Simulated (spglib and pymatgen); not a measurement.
**LiAg3 in I4/mmm**

Space group I4/mmm (No. 139); a = b = 4.044 Å, c = 8.101 Å, α = β = γ = 90.00°

```json
[
 {"atom": "Li", "site": "2a", "symmetry": "4/mmm", "x": "0.0000", "y": "0.0000", "z": "0.0000"},
 {"atom": "Ag", "site": "4d", "symmetry": "-4m2", "x": "0.0000", "y": "0.5000", "z": "0.2500"},
 {"atom": "Ag", "site": "2b", "symmetry": "4/mmm", "x": "0.0000", "y": "0.0000", "z": "0.5000"}
]
```

Question: What layers does a cut along (100) meet, and what is the surface unit cell?

Answer: Surface mesh 4.044 Å × 8.101 Å, angle 90.0°, area 32.76 Å². The stacking repeats (up to a lateral shift) every 2.022 Å. Layers (atoms within 0.1 Å grouped), per mesh:

```json
[
 {"layer": "1", "height (Å)": "0.00", "atoms": "Ag3 Li", "gap to next (Å)": "2.02"}
]
```

The structure is the DFT-relaxed one (GGA, GGA+U or r2SCAN) of Materials Project entry mp-862716. Analysis: spglib and pymatgen, 0.01 Å.
